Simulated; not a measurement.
Subject: the energy of the reaction between neutral defects in HfO2 (P2₁/c). Reaction: cell B → cell A + 1/2 O2 (gas). Negative: the products are lower in energy.

Cell A: a supercell of 96 sites of HfO2 (P2₁/c) with F on an O site (3 Hf at 2.18–2.30 Å); partly filled levels (a metallic host or states in the gap) with PBE; an odd number of electrons; spin state with PBE: no moments, k-point mesh 2×2×2.
```xyz
96
Lattice="10.3222 0.0000 -0.0102 0.0000 10.4237 0.0000 -1.7858 0.0000 10.5544" Properties=species:S:1:pos:R:3 pbc="T T T"
Hf     3.4704     2.8246     1.5395
Hf     0.7994     2.3747     3.7394
Hf     1.2326     0.2212     1.0977
Hf     2.9984     5.0387     4.1006
O      2.8198     1.3431     0.1190
O      1.5547     3.8553     5.1793
O      1.8841     3.9605     2.5114
O      2.3795     1.2659     2.7636
O      4.2130     3.5018     3.4760
O      0.0465     1.7252     1.8370
O     -0.4074     0.8793     4.4607
O      4.6702     4.3194     0.8030
Hf     2.4975     2.7256     6.8708
Hf    -0.1243     2.3882     9.0275
Hf     0.3288     0.2037     6.3634
Hf     2.1308     4.9898     9.4572
O      1.9258     1.3071     5.3974
O      0.5390     3.8722    10.4356
O      0.9743     3.9434     7.7983
O      1.4961     1.2707     8.0326
O      3.3341     3.5128     8.6797
O     -0.8435     1.7218     7.1095
O     -1.3104     0.8871     9.7537
F      3.8294     4.3144     6.1235
Hf     3.4756     8.0470     1.5252
Hf     0.7779     7.6015     3.7298
Hf     1.2261     5.4388     1.0771
Hf     3.0299    10.1888     4.1730
O      2.8210     6.5586     0.1119
O      1.4417     9.0600     5.1550
O      1.8887     9.1573     2.5128
O      2.3794     6.4808     2.7361
O      4.2229     8.6910     3.4370
O      0.0374     6.9375     1.8266
O     -0.3800     6.0763     4.4647
O      4.6781     9.5387     0.7963
Hf     2.5875     8.0289     6.8133
Hf    -0.0982     7.5975     9.0087
Hf     0.3481     5.4400     6.3765
Hf     2.1393    10.1906     9.4608
O      1.9721     6.5237     5.3897
O      0.5478     9.0845    10.4308
O      1.0013     9.1639     7.7929
O      1.4894     6.4713     8.0310
O      3.3358     8.6976     8.7154
O     -0.8428     6.9434     7.1009
O     -1.3025     6.0972     9.7368
O      3.7821     9.5299     6.0798
Hf     8.6365     2.8233     1.5297
Hf     5.9463     2.3887     3.7341
Hf     6.4003     0.2322     1.0911
Hf     8.2047     4.9777     4.1593
O      7.9838     1.3436     0.1107
O      6.5963     3.8855     5.1563
O      7.0566     3.9417     2.5142
O      7.5381     1.2670     2.7468
O      9.4057     3.4890     3.4362
O      5.1958     1.7273     1.8345
O      4.7534     0.8776     4.4599
O      9.8269     4.3281     0.7919
Hf     7.7463     2.8260     6.8084
Hf     5.0585     2.3934     9.0010
Hf     5.5026     0.2242     6.3637
Hf     7.2906     4.9869     9.4529
O      7.0895     1.3485     5.3854
O      5.6981     3.8701    10.4256
O      6.1489     3.9725     7.7815
O      6.6333     1.2727     8.0221
O      8.4795     3.4830     8.7167
O      4.2982     1.7477     7.0777
O      3.8537     0.9013     9.7377
O      8.9513     4.3220     6.0703
Hf     8.6283     8.0415     1.5287
Hf     5.9446     7.5900     3.7281
Hf     6.3982     5.4299     1.0944
Hf     8.1756    10.2056     4.1566
O      7.9824     6.5546     0.1100
O      6.5983     9.0839     5.1475
O      7.0404     9.1602     2.5100
O      7.5374     6.4727     2.7540
O      9.3786     8.6971     3.4386
O      5.1896     6.9189     1.8397
O      4.7562     6.0763     4.5085
O      9.8260     9.5408     0.7982
Hf     7.7578     8.0709     6.8167
Hf     5.0548     7.5943     9.0141
Hf     5.6353     5.5028     6.3866
Hf     7.2860    10.2046     9.4495
O      7.1342     6.5673     5.3910
O      5.7012     9.0842    10.4272
O      6.1537     9.1645     7.7896
O      6.6720     6.4954     8.0273
O      8.5023     8.7173     8.7101
O      4.3127     6.8940     7.1119
O      3.8552     6.1017     9.7539
O      8.9350     9.5499     6.0630
```

Cell B: a supercell of 96 sites of HfO2 (P2₁/c) with F off the lattice sites (5 O at 2.15–2.56 Å and 3 Hf at 2.24–2.46 Å); an odd number of electrons; spin state with PBE: parallel moments, net moment 1.0 μB a cell, k-point mesh 2×2×2.
```yaml
crystal:
  lattice:
    - [10.32221, 0.00000, -0.01022]
    - [0.00000, 10.42374, 0.00000]
    - [-1.78579, 0.00000, 10.55442]
  atoms:
    - { symbol: Hf, position: [0.36001, 0.27083, 0.14655] }
    - { symbol: Hf, position: [0.13767, 0.22769, 0.35579] }
    - { symbol: Hf, position: [0.13877, 0.01951, 0.10439] }
    - { symbol: Hf, position: [0.36328, 0.47718, 0.39721] }
    - { symbol: O, position: [0.27517, 0.12929, 0.01306] }
    - { symbol: O, position: [0.22684, 0.36993, 0.48901] }
    - { symbol: O, position: [0.22444, 0.37833, 0.24015] }
    - { symbol: O, position: [0.27574, 0.12126, 0.26378] }
    - { symbol: O, position: [0.46698, 0.33539, 0.32620] }
    - { symbol: O, position: [0.03629, 0.16637, 0.17221] }
    - { symbol: O, position: [0.03346, 0.08397, 0.42543] }
    - { symbol: O, position: [0.46406, 0.41367, 0.07690] }
    - { symbol: Hf, position: [0.36431, 0.26984, 0.64736] }
    - { symbol: Hf, position: [0.13320, 0.22829, 0.85321] }
    - { symbol: Hf, position: [0.13603, 0.02081, 0.60644] }
    - { symbol: Hf, position: [0.36173, 0.47685, 0.89732] }
    - { symbol: O, position: [0.27482, 0.12703, 0.51447] }
    - { symbol: O, position: [0.21946, 0.37135, 0.98853] }
    - { symbol: O, position: [0.23027, 0.37783, 0.73811] }
    - { symbol: O, position: [0.27132, 0.12309, 0.76445] }
    - { symbol: O, position: [0.46852, 0.33452, 0.82753] }
    - { symbol: O, position: [0.02826, 0.16209, 0.67715] }
    - { symbol: O, position: [0.04279, 0.07037, 0.91773] }
    - { symbol: O, position: [0.46885, 0.41202, 0.57702] }
    - { symbol: Hf, position: [0.36243, 0.77032, 0.14730] }
    - { symbol: Hf, position: [0.13768, 0.72950, 0.35644] }
    - { symbol: Hf, position: [0.13774, 0.52389, 0.10976] }
    - { symbol: Hf, position: [0.36173, 0.97823, 0.39715] }
    - { symbol: O, position: [0.27617, 0.62772, 0.01342] }
    - { symbol: O, position: [0.22425, 0.87084, 0.49081] }
    - { symbol: O, position: [0.22571, 0.87915, 0.24066] }
    - { symbol: O, position: [0.27607, 0.62090, 0.26480] }
    - { symbol: O, position: [0.46676, 0.83483, 0.32763] }
    - { symbol: O, position: [0.03906, 0.67503, 0.17454] }
    - { symbol: O, position: [0.03427, 0.58323, 0.42334] }
    - { symbol: O, position: [0.46541, 0.91316, 0.07649] }
    - { symbol: Hf, position: [0.36204, 0.77102, 0.64793] }
    - { symbol: Hf, position: [0.13814, 0.72689, 0.85665] }
    - { symbol: Hf, position: [0.14078, 0.52036, 0.60583] }
    - { symbol: Hf, position: [0.36079, 0.97841, 0.89750] }
    - { symbol: O, position: [0.27575, 0.62724, 0.51438] }
    - { symbol: O, position: [0.22484, 0.86903, 0.99079] }
    - { symbol: O, position: [0.22385, 0.87845, 0.74014] }
    - { symbol: O, position: [0.27522, 0.62069, 0.76363] }
    - { symbol: O, position: [0.46572, 0.83526, 0.82682] }
    - { symbol: O, position: [0.03381, 0.66117, 0.67513] }
    - { symbol: O, position: [0.03359, 0.58694, 0.93031] }
    - { symbol: O, position: [0.46637, 0.91294, 0.57689] }
    - { symbol: Hf, position: [0.86534, 0.27205, 0.14068] }
    - { symbol: Hf, position: [0.63748, 0.22705, 0.35168] }
    - { symbol: Hf, position: [0.63714, 0.02041, 0.10457] }
    - { symbol: Hf, position: [0.86117, 0.47839, 0.39145] }
    - { symbol: O, position: [0.77061, 0.12493, 0.01186] }
    - { symbol: O, position: [0.72636, 0.37009, 0.48843] }
    - { symbol: O, position: [0.72431, 0.37758, 0.23846] }
    - { symbol: O, position: [0.77585, 0.12076, 0.26015] }
    - { symbol: O, position: [0.96487, 0.33076, 0.32837] }
    - { symbol: O, position: [0.53207, 0.16319, 0.17472] }
    - { symbol: O, position: [0.53301, 0.08498, 0.42502] }
    - { symbol: O, position: [0.95773, 0.43899, 0.09811] }
    - { symbol: Hf, position: [0.85546, 0.26850, 0.63994] }
    - { symbol: Hf, position: [0.63927, 0.22723, 0.85622] }
    - { symbol: Hf, position: [0.63738, 0.01866, 0.60439] }
    - { symbol: Hf, position: [0.86458, 0.47911, 0.90219] }
    - { symbol: O, position: [0.77374, 0.12602, 0.50890] }
    - { symbol: O, position: [0.71920, 0.37352, 0.99008] }
    - { symbol: O, position: [0.72847, 0.37354, 0.74076] }
    - { symbol: O, position: [0.77769, 0.11977, 0.76015] }
    - { symbol: O, position: [0.98532, 0.37815, 0.78135] }
    - { symbol: O, position: [0.53483, 0.16166, 0.67625] }
    - { symbol: O, position: [0.53122, 0.08486, 0.92446] }
    - { symbol: O, position: [0.97247, 0.40564, 0.56923] }
    - { symbol: Hf, position: [0.86241, 0.77184, 0.14617] }
    - { symbol: Hf, position: [0.63737, 0.72764, 0.35492] }
    - { symbol: Hf, position: [0.63739, 0.51948, 0.10419] }
    - { symbol: Hf, position: [0.86103, 0.97781, 0.39562] }
    - { symbol: O, position: [0.77478, 0.62873, 0.01055] }
    - { symbol: O, position: [0.72447, 0.86922, 0.48908] }
    - { symbol: O, position: [0.72421, 0.87778, 0.23909] }
    - { symbol: O, position: [0.77590, 0.62123, 0.26101] }
    - { symbol: O, position: [0.96521, 0.83443, 0.32826] }
    - { symbol: O, position: [0.53346, 0.66317, 0.17595] }
    - { symbol: O, position: [0.53489, 0.58464, 0.42673] }
    - { symbol: O, position: [0.96417, 0.91817, 0.07818] }
    - { symbol: Hf, position: [0.86270, 0.76878, 0.64679] }
    - { symbol: Hf, position: [0.63737, 0.72756, 0.85525] }
    - { symbol: Hf, position: [0.63868, 0.52030, 0.60646] }
    - { symbol: Hf, position: [0.86325, 0.97703, 0.89555] }
    - { symbol: O, position: [0.77719, 0.62538, 0.51267] }
    - { symbol: O, position: [0.72449, 0.86989, 0.98886] }
    - { symbol: O, position: [0.72458, 0.87665, 0.73892] }
    - { symbol: O, position: [0.77461, 0.61728, 0.76365] }
    - { symbol: O, position: [0.96402, 0.82956, 0.82789] }
    - { symbol: O, position: [0.53355, 0.66311, 0.67509] }
    - { symbol: O, position: [0.53218, 0.58542, 0.92533] }
    - { symbol: O, position: [0.96542, 0.91296, 0.57752] }
    - { symbol: F, position: [0.93292, 0.27639, 0.94053] }
```

Reference: an isolated O2 molecule (triplet) in a box of 11 × 11 × 13 Å.

Plane-wave PAW calculations with the program, its default PAW set, cutoff 500 eV. The structures are at rest with PBE, within the held lattices; other levels are single points on them. Neutral cells; Fermi-Dirac smearing of at most 0.05 eV in the solids, energies taken to zero width. The lattices are those relaxed with PBE, so at other levels the solids can be strained. Larger cells are relaxed from a start prepared with the learned potential CHGNet till forces fall under 0.03 eV/Å, which some starts already meet. A dispersion term (D3(BJ), or D4 for r2SCAN) was computed beside these levels and is taken off wherever the name lacks it. No zero-point or thermal terms. The structures are the rest points that the relaxations reached, not proven lowest. The runs are scalar-relativistic, without spin-orbit coupling. Spin states are those reached from the starting moments, not proven ground states. No correction for cell size.

### Question
Estimate the value that r2SCAN returns for this input.

### Answer
1.61 eV, for cell B → cell A + 1/2 O2 (gas).
